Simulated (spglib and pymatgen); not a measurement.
Te7RuI6: one structure

Te$_{7}$RuI$_{6}$: triclinic, a = 10.2667 Å, b = 10.4655 Å, c = 11.7275 Å, α = 102.30°, β = 103.59°, γ = 110.87°.

Problem. Compute d for (1 0 -1) and (2 1 -2) and their interplanar angle.

Solution. d(1 0 -1) = 8.482 Å, d(2 1 -2) = 3.659 Å, angle between normals 23.1°; both lie in the zone [101].

Problem. Compute d for (323) and (232) and their interplanar angle.

Solution. d(323) = 1.583 Å, d(232) = 1.773 Å, angle between normals 13.0°; both lie in the zone [-1 0 1].

Problem. Compute d for (1 -2 2) and (2 3 -1) and their interplanar angle.

Solution. d(1 -2 2) = 4.055 Å, d(2 3 -1) = 2.288 Å, angle between normals 106.9°; both lie in the zone [-4 5 7].

Structure: Materials Project mp-1192722, relaxed with DFT. (spglib and pymatgen; tolerance 0.01 Å.)
